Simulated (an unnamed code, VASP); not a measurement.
# Si3Ni8Ge5 (random alloy of the MnP-type NiSi-NiGe line, x = 0.625) in two plane-wave programs, part 2 of 2

One calculation is typed for both programs; each brings its own data sets. How far apart do they land? Of the first pair: The structure shown is the start of the unnamed-code relaxation below; VASP solves that cell, so the two are compared at the walk's first step.

VASP 6.6.1 and the unnamed code.

So far: The starting structure; the unnamed code: relaxation, PBE.

### Step 3. VASP: single point, PBE, start cell, pair 1

Level of this step: PBE, no spin polarisation; plane waves and PAW (Ni, Si, Ge_d) (VASP).

The same cell, functional, mesh and smearing now go to VASP, with its own data sets.

Lines of VASP's logs that name or quote its potential files are left out.

INCAR reads:

```
SYSTEM = Si3Ni8Ge5
PREC = Accurate
ENCUT = 520
EDIFF = 1E-06
NELM = 120
ISMEAR = -1
SIGMA = 0.1
LREAL = Auto
ALGO = Normal
GGA = PE
NBANDS = 376
LASPH = .TRUE.
LORBIT = 11
LWAVE = .FALSE.
LCHARG = .FALSE.
ISIF = 2
GGA_COMPAT = .FALSE.
KPAR = 8
```

POSCAR reads:

```
Si3Ni8Ge5
1.0
   10.6675000000      0.0000000000      0.0000000000
    0.0000000000      6.8375000000      0.0000000000
    0.0000000000      0.0000000000     11.5350000000
Ni Si Ge
32 12 20
Direct
    0.0069463323      0.1232029250      0.0928305158
    0.2440871807      0.3775356490      0.3397572605
    0.4993672369      0.3727678245      0.4067967057
    0.2534333255      0.1292870201      0.1526831383
    0.0055870635      0.1229981718      0.5935413958
    0.2443496602      0.3742157221      0.8446727352
    0.4948019686      0.3738354662      0.9050628522
    0.2523177877      0.1230420475      0.6562288687
    0.0041340520      0.6268080439      0.0942696142
    0.2454370752      0.8716636197      0.3431382748
    0.4957112726      0.8767239488      0.4076983095
    0.2556456527      0.6258427788      0.1577806675
    0.0041996719      0.6275539305      0.5943042913
    0.2423060698      0.8741060329      0.8451928912
    0.4965268338      0.8772358318      0.9058604248
    0.2535176939      0.6255502742      0.6569570871
    0.5032575580      0.1251334552      0.0926831383
    0.7474103586      0.3736892139      0.3458690941
    0.9968596203      0.3767458867      0.4043519723
    0.7542160769      0.1271663620      0.1545990464
    0.5038481369      0.1227349177      0.5959601214
    0.7497914225      0.3695648995      0.8458864326
    0.9991469416      0.3759853748      0.9041699176
    0.7555191001      0.1244753199      0.6551972258
    0.5048886806      0.6254040219      0.0938794972
    0.7472603703      0.8756855576      0.3449328132
    0.9955191001      0.8678756856      0.4080537495
    0.7580032810      0.6262961609      0.1560814911
    0.5080103117      0.6194515539      0.5926311227
    0.7477853293      0.8823985375      0.8433203294
    0.9961846731      0.8743400366      0.9085565670
    0.7533630185      0.6269835466      0.6557000433
    0.0888961800      0.1238756856      0.2952665800
    0.1618936021      0.3744351005      0.5417598613
    0.0880899930      0.6286654479      0.2941915908
    0.1599437544      0.8764314442      0.0431729519
    0.3382985704      0.6262376600      0.9568270481
    0.5890039841      0.1251042048      0.2909232770
    0.9120037497      0.3751371115      0.7063805808
    0.6584016874      0.8734917733      0.0415691374
    0.9109725803      0.8741352834      0.2075596012
    0.8391656902      0.6278903108      0.4570697876
    0.6629200844      0.8746764168      0.5422280017
    0.9115631591      0.8757001828      0.7071868227
    0.1584438716      0.3744936015      0.0417771998
    0.4105835482      0.3767020110      0.2047941049
    0.3416545582      0.1276343693      0.4575726051
    0.0874056714      0.1256892139      0.7961768531
    0.4091024139      0.3799488117      0.7067880364
    0.3383079447      0.1255575868      0.9603381014
    0.4126177642      0.8794442413      0.2104898136
    0.3368830560      0.6207824497      0.4558300824
    0.0898711038      0.6253455210      0.7921369744
    0.1612092805      0.8753638026      0.5452622453
    0.4127490040      0.8755393053      0.7060511487
    0.6610921022      0.3774771481      0.0418118769
    0.9111600656      0.3711590494      0.2066319896
    0.8364659011      0.1282778793      0.4574078890
    0.5871853761      0.1266106033      0.7946684005
    0.6593297399      0.3765265082      0.5413177287
    0.8393063042      0.1275466179      0.9579973992
    0.5892383408      0.6246435101      0.2933333333
    0.5871103820      0.6259159049      0.7941742523
    0.8393625498      0.6283875686      0.9573385349
```

KPOINTS reads:

```
Automatic mesh
0
Gamma
2 3 2
0 0 0
```

Potentials, in the order of the species: Ni, Si and Ge_d (PBE family, release 64).

Launch:

```console
> mpirun -np 8 vasp_std
```

Numbers of over 12 decimals in the logs are rounded to 6 here.

The program printed:

```text
[banner, memory and clock lines left out]
running    8 mpi-ranks, on    1 nodes
[...]
|                                                                             |
|           W    W    AA    RRRRR   N    N  II  N    N   GGGG   !!!           |
|           W    W   A  A   R    R  NN   N  II  NN   N  G    G  !!!           |
|           W    W  A    A  R    R  N N  N  II  N N  N  G       !!!           |
|           W WW W  AAAAAA  RRRRR   N  N N  II  N  N N  G  GGG   !            |
|           WW  WW  A    A  R   R   N   NN  II  N   NN  G    G                |
|           W    W  A    A  R    R  N    N  II  N    N   GGGG   !!!           |
|                                                                             |
|     For optimal performance we recommend to set                             |
|       NCORE = 2 up to number-of-cores-per-socket                            |
|     NCORE specifies how many cores store one orbital (NPAR=cpu/NCORE).      |
|     This setting can greatly improve the performance of VASP for DFT.       |
|     The default, NCORE=1 might be grossly inefficient on modern             |
|     multi-core architectures or massively parallel machines. Do your        |
|     Unfortunately you need to use the default for GW and RPA                |
|     calculations (for HF NCORE is supported but not extensively tested      |
|     yet).                                                                   |
|                                                                             |

 LDA part: xc-table for (Slater+PW92), standard interpolation
 POSCAR, INCAR and KPOINTS ok, starting setup
[...]
entering main loop
       N       E                     dE             d eps       ncg     rms          rms(c)
DAV:   1     0.104269012127E+05    0.10427E+05   -0.21918E+05  6168   0.403E+03
DAV:   2     0.228076969889E+04   -0.81461E+04   -0.78553E+04  6016   0.113E+03
DAV:   3    -0.156024226855E+02   -0.22964E+04   -0.21943E+04  6016   0.352E+02
DAV:   4    -0.368681131697E+03   -0.35308E+03   -0.32738E+03  6256   0.150E+02
[...]
DAV:  22    -0.353604284811E+03    0.78172E-05   -0.37881E-05  6144   0.469E-02    0.758E-03
DAV:  23    -0.353604286036E+03   -0.12247E-05   -0.15177E-05  6832   0.210E-02    0.950E-03
DAV:  24    -0.353604285862E+03    0.17394E-06   -0.44422E-06  4568   0.155E-02
   1 F= -.35360429E+03 E0= -.35333556E+03  d E =-.537444E+00
```

OUTCAR, selected parts (step 3):

```text
  Total        0.1586792      2.0023149     -1.9188633     -0.3142110     -0.7615934      0.4166103
  in kB        0.3021711      3.8129875     -3.6540714     -0.5983487     -1.4502943      0.7933466
  external PRESSURE =       0.1536957 kB  Pullay stress =       0.0000000 kB

 POSITION                                       TOTAL-FORCE (eV/Angst)
 -----------------------------------------------------------------------------------
      0.07410      0.84240      1.07080        -0.084951     -0.624336      0.425656
      2.60380      2.58140      3.91910        -0.570105     -0.234428      0.208079
      5.32700      2.54880      4.69240        -0.186156     -0.280178     -0.347054
      2.70350      0.88400      1.76120        -0.584707     -0.560520      0.812212
      0.05960      0.84100      6.84650        -0.346721      0.398395      0.174891
      2.60660      2.55870      9.74330         0.411197      0.350829     -0.035465
      5.27830      2.55610     10.43990        -0.287476      0.415155      0.537947
      2.69160      0.84130      7.56960        -0.057031      0.517394      0.073549
      0.04410      4.28580      1.08740         0.241290      0.512533      0.354197
      2.61820      5.96000      3.95810        -0.494921      0.286897     -0.214257
      5.28800      5.99460      4.70280         0.625412      0.217019      0.242548
      2.72710      4.27920      1.82000        -0.605071      0.380934     -0.297966
      0.04480      4.29090      6.85530        -0.573466     -0.403997     -0.194833
      2.58480      5.97670      9.74930         0.481968     -0.189523      0.274299
[...]
-----------------------------------------------------------------------------------
    total drift:                               -0.002740     -0.003471     -0.005993

  FREE ENERGIE OF THE ION-ELECTRON SYSTEM (eV)
  ---------------------------------------------------
  free  energy   TOTEN  =      -353.6042858616 eV

  energy  without entropy=     -353.0668416648  energy(sigma->0) =     -353.33556376

[... 1 further part left out ...]
```

This run has no spin polarisation, so a moment on Ni, if there is one, isn't seen.

### Step 4. Comparison

Known differences besides the potentials themselves: the data sets hold 904 valence electrons in the unnamed code (on its default PAW (the set named soft_2) files) and 648 in VASP; the cutoff is 420 eV in the unnamed code and 520 eV in VASP (PREC = Accurate, projectors in real space). Total energies have different zeros and are not compared.

Forces on 10 of the 64 atoms, those with the largest forces and the largest differences (eV/Å; atoms numbered as in POSCAR):

| atom | unnamed code x, y, z | VASP x, y, z |
| --- | --- | --- |
| Ni2 | -0.556, -0.234, 0.214 | -0.570, -0.234, 0.208 |
| Ni4 | -0.591, -0.557, 0.805 | -0.585, -0.561, 0.812 |
| Ni7 | -0.276, 0.413, 0.531 | -0.287, 0.415, 0.538 |
| Ni15 | -0.105, -0.368, 0.738 | -0.115, -0.368, 0.745 |
| Ni20 | -0.385, -0.770, 0.531 | -0.377, -0.775, 0.535 |
| Ni22 | 0.046, 0.429, -0.891 | 0.037, 0.431, -0.900 |
| Ni29 | -0.190, 0.649, -0.325 | -0.179, 0.652, -0.331 |
| Ge58 | 0.799, -0.391, 0.193 | 0.804, -0.394, 0.191 |
| Ge59 | 0.797, 0.011, -0.321 | 0.803, 0.009, -0.321 |
| Ge63 | 0.865, -0.041, -0.078 | 0.869, -0.040, -0.072 |

The forces differ by 5.2 meV/Å r.m.s., which is 1.5 % of the r.m.s. force of 0.356 eV/Å (both taken over all components).

### Step 5. The unnamed code: relaxation, PBE

This run makes the geometry at which the two programs are then compared. The cell compared in this pair holds 842.50 Å³, against 841.35 Å³ for the pair before.

The structure compared here is the end of the unnamed-code relaxation.

This is the run of step 2 again, met here at its other cell.

### Step 6. VASP: single point, PBE, relaxed cell, pair 2

The same cell, functional, mesh and smearing now go to VASP, with its own data sets.

INCAR, as its differences from that of step 3:

```diff
@@ -2,3 +2,3 @@
 PREC = Accurate
-ENCUT = 520
+ENCUT = 600
 EDIFF = 1E-06
```

POSCAR reads:

```
Si3Ni8Ge5
1.0
   10.7597990000      0.0017990000     -0.0012200000
    0.0011530000      6.7279300000     -0.0016470000
   -0.0013200000     -0.0027780000     11.6381880000
Ni Si Ge
32 12 20
Direct
    0.0041600000      0.1084200000      0.0994600000
    0.2369800000      0.3753300000      0.3426300000
    0.5008300000      0.3644900000      0.4030900000
    0.2444700000      0.1187000000      0.1576700000
    0.0017600000      0.1348200000      0.5978000000
    0.2509400000      0.3853400000      0.8471300000
    0.4959500000      0.3844700000      0.9072500000
    0.2496100000      0.1379400000      0.6521000000
    0.0049300000      0.6417500000      0.0980700000
    0.2389300000      0.8748500000      0.3422000000
    0.5035700000      0.8853700000      0.4066500000
    0.2496200000      0.6314000000      0.1548400000
    0.9969300000      0.6169200000      0.5936200000
    0.2472400000      0.8655100000      0.8504600000
    0.4969900000      0.8676000000      0.9097200000
    0.2495500000      0.6141200000      0.6521400000
    0.5088000000      0.1184200000      0.0965900000
    0.7488400000      0.3764200000      0.3447200000
    0.9993900000      0.3844800000      0.4040500000
    0.7520800000      0.1078800000      0.1580800000
    0.5076000000      0.1148100000      0.5928600000
    0.7505700000      0.3748000000      0.8422900000
    0.9938700000      0.3748000000      0.9041200000
    0.7576300000      0.1156800000      0.6563900000
    0.5017500000      0.6315100000      0.0925700000
    0.7488500000      0.8739100000      0.3458100000
    0.9957900000      0.8649100000      0.4012200000
    0.7541700000      0.6425000000      0.1552100000
    0.5079800000      0.6370600000      0.5910100000
    0.7502100000      0.8762700000      0.8428500000
    0.0004800000      0.8765100000      0.9060100000
    0.7597500000      0.6357400000      0.6525000000
    0.0883700000      0.1222800000      0.2924400000
    0.1539600000      0.3772700000      0.5374400000
    0.0915000000      0.6273400000      0.2877800000
    0.1590600000      0.8737700000      0.0397400000
    0.3420000000      0.6265700000      0.9638500000
    0.5966400000      0.1244800000      0.2904100000
    0.9040000000      0.3747700000      0.7093100000
    0.6564500000      0.8737000000      0.0381100000
    0.9090500000      0.8744600000      0.2146700000
    0.8413000000      0.6254700000      0.4586800000
    0.6625200000      0.8754400000      0.5379300000
    0.9102100000      0.8767700000      0.7091200000
    0.1533200000      0.3761300000      0.0425400000
    0.4041200000      0.3714600000      0.2080200000
    0.3411800000      0.1263500000      0.4578300000
    0.0951000000      0.1279700000      0.7922700000
    0.4096100000      0.3767700000      0.7057100000
    0.3445500000      0.1251800000      0.9609400000
    0.4059400000      0.8786800000      0.2122800000
    0.3443400000      0.6238300000      0.4562200000
    0.0901500000      0.6231300000      0.7891000000
    0.1528600000      0.8742200000      0.5428200000
    0.4016000000      0.8748900000      0.7085200000
    0.6571200000      0.3769800000      0.0450900000
    0.9072800000      0.3758100000      0.2064800000
    0.8464200000      0.1254800000      0.4579200000
    0.5936500000      0.1245700000      0.7929800000
    0.6586400000      0.3755200000      0.5432300000
    0.8437400000      0.1221000000      0.9610800000
    0.5936500000      0.6249100000      0.2920600000
    0.5968600000      0.6269900000      0.7892400000
    0.8442400000      0.6291100000      0.9597800000
```

KPOINTS is that of step 3.

Launch:

```console
> mpirun -np 8 vasp_std
```

The program printed:

```text
[banner, memory and clock lines left out]
running    8 mpi-ranks, on    1 nodes
[...]
[... a notice as in an earlier step ...]

 LDA part: xc-table for (Slater+PW92), standard interpolation
 POSCAR, INCAR and KPOINTS ok, starting setup
[...]
entering main loop
       N       E                     dE             d eps       ncg     rms          rms(c)
DAV:   1     0.111251371891E+05    0.11125E+05   -0.23906E+05  6192   0.438E+03
DAV:   2     0.249900579067E+04   -0.86261E+04   -0.83020E+04  6016   0.125E+03
DAV:   3     0.352814873565E+02   -0.24637E+04   -0.23599E+04  6016   0.379E+02
DAV:   4    -0.363322287070E+03   -0.39860E+03   -0.36947E+03  6176   0.164E+02
[...]
DAV:  22    -0.354918942316E+03    0.13447E-05   -0.52368E-05  6728   0.552E-02    0.102E-02
DAV:  23    -0.354918942966E+03   -0.65021E-06   -0.10729E-05  5240   0.166E-02    0.973E-03
DAV:  24    -0.354918943298E+03   -0.33202E-06   -0.36197E-06  4280   0.103E-02
   1 F= -.35491894E+03 E0= -.35467163E+03  d E =-.494627E+00
```

Parts of OUTCAR (step 6):

```text
  Total        0.5852051     -0.2358384      0.5463428     -0.0303793      0.0104797      0.0261081
  in kB        1.1128785     -0.4484914      1.0389744     -0.0577720      0.0199292      0.0496495
  external PRESSURE =       0.5677872 kB  Pullay stress =       0.0000000 kB

 POSITION                                       TOTAL-FORCE (eV/Angst)
 -----------------------------------------------------------------------------------
      0.04475      0.72917      1.15735         0.011858     -0.008559      0.000468
      2.54984      2.52467      3.98669        -0.013999      0.000332     -0.003340
      5.38872      2.45204      4.69003        -0.010001     -0.006313     -0.004092
      2.63038      0.79861      1.83450         0.004732      0.000212      0.005098
      0.01830      0.90540      6.95708         0.004500      0.008045      0.005777
      2.69939      2.59064      9.85812        -0.001086      0.000969      0.003009
      5.33557      2.58506     10.55751        -0.015645      0.005459      0.004306
      2.68505      0.92669      7.58873         0.012458      0.004245      0.005142
      0.05366      4.31739      1.14029         0.012751      0.003097      0.001686
      2.57140      5.88541      3.98086        -0.009623     -0.002909      0.003883
      5.41880      5.95648      4.73060        -0.002307      0.003730      0.003264
      2.68638      4.24803      1.80071         0.008989      0.004819      0.005282
     10.72669      4.15074      6.90643         0.003540      0.000855      0.000266
      2.66013      5.82117      9.89609        -0.012621     -0.000357      0.002457
[...]
-----------------------------------------------------------------------------------
    total drift:                                0.005500      0.007831      0.002298

  FREE ENERGIE OF THE ION-ELECTRON SYSTEM (eV)
  ---------------------------------------------------
  free  energy   TOTEN  =      -354.9189432985 eV

  energy  without entropy=     -354.4243162593  energy(sigma->0) =     -354.67162978

[... 1 further part left out ...]
```

The run ends at a pressure of 0.06 GPa, with forces up to 0.017 eV/Å.

### Step 7. Side by side

What differs besides the data sets and the points named for the pairs above, as far as they apply: the data sets hold 904 valence electrons in the unnamed code (on its default PAW (the set named soft_2) files) and 648 in VASP; the cutoff is 420 eV in the unnamed code and 600 eV in VASP (PREC = Accurate, projectors in real space). Total energies have different zeros and are not compared.

Compared:

| quantity | unnamed code | VASP | difference |
| --- | --- | --- | --- |
| pressure (GPa) | 0.01 | 0.06 | -0.05 |

The largest component of a force difference here is 14 meV/Å.

### Step 8. Outcome

| Quantity | Value |
| --- | --- |
| r.m.s. force difference (single point, PBE, start cell, pair 1) | 1.5 % of the r.m.s. force |
| difference in pressure (single point, PBE, relaxed cell, pair 2) | -0.046 GPa |

The r.m.s. force difference is 1.5 % of the r.m.s. force (single point, PBE, start cell, pair 1), within the 3 % picked in this series as the mark of a large difference. The data sets hold unlike numbers of valence electrons (904 in the unnamed code and 648 in VASP), so part of the differences may come from the potentials. How closely two codes agree says nothing of how well the functional describes the real material.

[Lines on the potential files, build, host, timing and source positions are cut from VASP's logs without a mark.]

[Logs are printed without paths, hosts, clocks, repeated set-up lines and the standing remarks that a program may print on its own settings, such as how far it seeks lower states.]

[Hosts, paths, dates, database ids (printed as entryN), source tags and the programs' standing remarks are cut or masked in the printed files.]

[VASP runs that did not converge can be left out without a line of their own.]
